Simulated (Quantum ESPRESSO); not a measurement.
Input and output of a self-consistent single point for YN (P6_3/mmc, 4 atoms in the cell) (Quantum ESPRESSO).

Level of theory: PBEsol-D3(0), SSSP 1.1.2 efficiency (PBE) pseudopotentials (plane waves; Quantum ESPRESSO 7.5).

```
CELL_PARAMETERS angstrom
      4.12511     0.00000     0.00000
     -2.06256     3.57245     0.00000
      0.00000     0.00000     5.03385
ATOMIC_POSITIONS crystal
  Y  0.33333 0.66667 0.75000
  Y  0.66667 0.33333 0.25000
  N  0.33333 0.66667 0.25000
  N  0.66667 0.33333 0.75000
```

Reference input (self-consistent single point, DFT, PBEsol, plane waves, SSSP 1.1.2 efficiency (PBE) pseudopotentials): ecutwfc = 45 Ry; ecutrho = 360 Ry; occupations = fixed; input_dft = pbesol; potentials = {Y: Y_pbe_v1.uspp.F.UPF, N: N.pbe-n-radius_5.UPF}; K_POINTS = automatic 9 9 7 0 0 0; nbnd = 18; conv_thr = 1e-09 Ry; mixing_beta = 0.3. This run's input differs from it in these lines:

```diff
@@ -17,2 +17,5 @@
    input_dft = 'pbesol',
+   vdw_corr = 'grimme-d3',
+   dftd3_version = 3,
+   dftd3_threebody = .false.,
 /
```

Log, with long lists cut:

```
     Self-consistent Calculation

     iteration #  1     ecut=    45.00 Ry     beta= 0.30

     negative rho (up, down):  8.894E-02 0.000E+00

     total energy              =    -214.99595210 Ry
     estimated scf accuracy    <       1.76037657 Ry

     iteration #  2     ecut=    45.00 Ry     beta= 0.30

     negative rho (up, down):  8.981E-02 0.000E+00

     total energy              =    -215.32848169 Ry
     estimated scf accuracy    <       0.04632594 Ry

     iteration #  3     ecut=    45.00 Ry     beta= 0.30

     negative rho (up, down):  8.985E-02 0.000E+00

     total energy              =    -215.31622804 Ry
     estimated scf accuracy    <       0.08548064 Ry

   [... 8 blocks of this kind left out ...]

     iteration # 12     ecut=    45.00 Ry     beta= 0.30

     negative rho (up, down):  9.036E-02 0.000E+00

     total energy              =    -215.34647657 Ry
     estimated scf accuracy    <       0.00000002 Ry

     iteration # 13     ecut=    45.00 Ry     beta= 0.30

     negative rho (up, down):  9.036E-02 0.000E+00
     End of self-consistent calculation

     highest occupied, lowest unoccupied level (ev):     8.9004    9.6207

!    total energy              =    -215.34647657 Ry
     estimated scf accuracy    <          6.6E-10 Ry

     DFT-D3 Dispersion         =      -0.04334556 Ry

     convergence has been achieved in  13 iterations

     negative rho (up, down):  9.036E-02 0.000E+00

     Forces acting on atoms (cartesian axes, Ry/au):

     atom    1 type  1   force =     0.00000000    0.00000000    0.00000000
   [... zero for the other atoms too ...]

     Total force =     0.000000     Total SCF correction =     0.000000

     negative rho (up, down):  9.036E-02 0.000E+00
          total   stress  (Ry/bohr**3)                   (kbar)     P=     -126.31
  -0.00082319   0.00000000  -0.00000000         -121.09        0.00       -0.00
   0.00000000  -0.00082319   0.00000000            0.00     -121.09        0.00
  -0.00000000   0.00000000  -0.00092963           -0.00        0.00     -136.75

   JOB DONE.
```

The run converged in 13 iterations. Against the reference run the pressure goes from -11.32 to -12.63 GPa and the gap on the mesh stays at 0.720 eV.

The starting cell comes from a database of computed structures (which also holds hypothetical and non-ambient phases and stackings), without a prior relaxation at this level. Its lattice was rescaled by a random factor within 2.5 % of one. With a pressure of about -13 GPa the cell is away from its equilibrium volume at this level.

Cost on one core of a shared machine: roughly 50 s.
